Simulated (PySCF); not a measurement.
Gas-phase reaction: SnH3Cl + 4 CH ⇌ SnHCl + C4H6 (butadiene)

Energies from PySCF (xtb for GFN2), thermal terms from the rigid-rotor harmonic-oscillator model, ideal gas at 1 bar. † marks an energy on the PBE0/def2-TZVP geometry and frequencies; other levels use their own. Open shells (unrestricted): CH (multiplicity 2); the rest are closed-shell singlets. GFN2 has no spin-polarisation term. Spin-orbit splitting is ignored; it lowers the true energy and changes the entropy of CH. Sn: scalar-relativistic def2 core potential, no spin-orbit coupling. SnH3Cl, SnHCl: computed as isolated molecules; such fragments, hydroxides, amides, oligomers or adducts are transient or little studied in the gas. Warning, spin contamination: CH (M06-2X/def2-TZVP†, PBE0/def2-SVP†, r2SCAN/def2-TZVP†).

GFN2-xTB gives ΔH°(298 K) = -2724 kJ.

### Question
What do M06-2X/def2-TZVP†, r2SCAN/def2-TZVP†, PBE0/def2-SVP† give?

### Answer
M06-2X/def2-TZVP†: -2257 kJ; r2SCAN/def2-TZVP†: -2271 kJ; PBE0/def2-SVP†: -2342 kJ. For scale, ΔH°(298 K) is -2724 kJ at this level, -2235 kJ at ωB97M-V/def2-TZVP†, and runs from -2724 to -2220 kJ over the 13 levels computed († marks an energy on the PBE0/def2-TZVP geometry).
